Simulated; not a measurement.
Checking a run of the unnamed code on Li2H2SO5 (P2_1, 20 atoms in the cell). The aim is a self-consistent single point with DFT, r2SCAN, plane waves, default PAW files made with PBE.

Cell that was meant: a = 5.5559 Å, b = 4.9040 Å, c = 8.2696 Å, α = 90.00°, β = 107.11°, γ = 90.00°.

Part of the input:

Input for the unnamed code:
```yaml
    - [0.00000000, 4.90399000, 0.00000000]
    - [-2.43275600, 0.00000000, 7.90372100]
  atoms:
    - { symbol: Li, position: [0.97103100, 0.05188400, 4.78254200] }
    - { symbol: Li, position: [2.15210300, 2.50387900, 3.12117900] }
    - { symbol: Li, position: [-0.73108100, 2.45675200, 7.85005500] }
    - { symbol: Li, position: [3.85421500, 0.00475700, 0.05366600] }
    - { symbol: H, position: [-1.04386700, 1.79745900, 3.48056200] }
    - { symbol: H, position: [4.16700100, 4.24945400, 4.42315900] }
    - { symbol: H, position: [4.63456700, 3.01360000, 2.44651800] }
    - { symbol: H, position: [-1.51143300, 0.56160500, 5.45720300] }
    - { symbol: S, position: [2.00068600, 2.43909800, 6.25587400] }
    - { symbol: S, position: [1.12244800, 4.89109300, 1.64784700] }
    - { symbol: O, position: [1.62568600, 1.89990400, 4.91303200] }
    - { symbol: O, position: [1.49744800, 4.35189900, 2.99068900] }
    - { symbol: O, position: [-0.97125200, 0.18135000, 4.72784800] }
    - { symbol: O, position: [4.09438600, 2.63334500, 3.17587300] }
    - { symbol: O, position: [2.02705200, 4.29628800, 0.61664800] }
    - { symbol: O, position: [1.09608200, 1.84429300, 7.28707300] }
    - { symbol: O, position: [1.81723600, 3.92177000, 6.24646900] }
    - { symbol: O, position: [1.30589800, 1.46977500, 1.65725200] }
    - { symbol: O, position: [3.40890900, 2.08247900, 6.54910200] }
    - { symbol: O, position: [-0.28577500, 4.53447400, 1.35461900] }
kpoints:
  mp_grid: { grid: [3, 3, 2] }
hamiltonian:
```

Output (repeated stretches shortened):

```
WARN basis.ecutwfc = 500 eV, the default
WARN dft: RAYON_NUM_THREADS=1 ignored (pool sized by the plan → 1); use --threads N
   [... lines left out ...]
PAW frozen core: O, regenerated for the run's functional
Initial density: superposition of atomic densities (neutral atoms: chi_scale 0, normalization atom), corrected by the library's trained network
Initial wavefunctions: pseudopotential atomic-orbital guess
Eigensolver: davidson
Functional: x = r2scan, c = r2scan; τ floored in thin density (d = 2e-4 eV/Å³)
SCF iter   1: F=—  HF=-8303.682589 eV  |F-HF|=—  |Δ(HF+E_count)|=         —  Δρ=5.93e-2  dr2=1.29e1  dr2_τ=2.81e0  ethr=1.77e-3  ⟨swp⟩=4.7  Hψ=2559  notcnv=0  defer=180
all-band conjugate gradients solve this SCF's bands
   [... lines left out ...]
WARN: the bands overlap at the fill by count (44 filled at each k-point of a channel) …
SCF 1 converged in 23 iterations: F = -8303.734069 eV  dr2 = 7.42e-8
Free energy (F): -8303.734069 eV
Internal energy: -8303.734069 eV  (E = F + TS)
E sigma→0 (E₀):  -8303.734069 eV
Fermi energy:    2.580933 eV
--- Forces (eV/Å), atoms counted from 1 ---
  atom   1  Li   -37.09173235   -49.09244690    37.90803473
  atom   2  Li    39.15218655   -48.44261616   -38.83907593
  atom   3  Li    -0.89657391     1.82195343    -0.78544210
  atom   4  Li     0.91758570     2.21767453     1.84012166
  atom   5  H     -0.67194098     0.38662144     1.03440885
  atom   6  H      1.97366860     0.66416609    -0.18534565
  atom   7  H     -2.64252793     0.54778497     0.81641195
  atom   8  H      2.04013756    -0.32409485    -0.81995800
   [... lines left out ...]
  atom  20  O     -1.81410668    -0.91139726     1.47886833
--- Stress (GPa, compression-positive) ---
       23.917301       9.645706     -35.681996
        9.645750      79.949399     -12.065824
      -35.682062     -12.065804      56.806980
  P = ⅓ Tr σ = 53.5579 GPa (535.579 kbar)
  The stress holds the Pulay correction. Without it, at fixed plane waves, as pw.x and ABINIT print it: P = 53.3436 GPa
```

Question: Is this run sound? If not, what is wrong?

Answer: The run is not sound. The fault is fractional and Cartesian coordinates mixed up. The same three numbers mean different points as fractional and as Cartesian coordinates. To fix it, make label and numbers agree, by changing either. The run converged in 23 iterations without an error; against the sound input the free energy goes up by 4.34 eV/atom, the pressure goes from -3.68 to 53.56 GPa, the largest force goes from 0.552 to 73.40 eV/Å and no clean gap remains on the mesh (levels overlap or are partly filled), against 6.20 eV before. The full log also holds (shortened here): “WARN: iter 1: σ=0 fill of 44 bands saw a band overlap (occupied 2.7262 eV > unoccupied 2.5704 eV) — on an unconverged iterate often a transient of an (band_overlap_at_count)” and “WARN: iter 3: σ=0 fill of 44 bands saw a band overlap (occupied 2.7067 eV > unoccupied 2.5040 eV) — on an unconverged iterate often a transient of an (band_overlap_at_count)”.

On the sound input: the starting cell comes from a database of computed structures (which also holds hypothetical and non-ambient phases and stackings), without a prior relaxation at this level. With a pressure of about -4 GPa the cell is away from its equilibrium volume at this level. The unnamed code's pressure includes its estimate of the finite-basis (Pulay) stress.
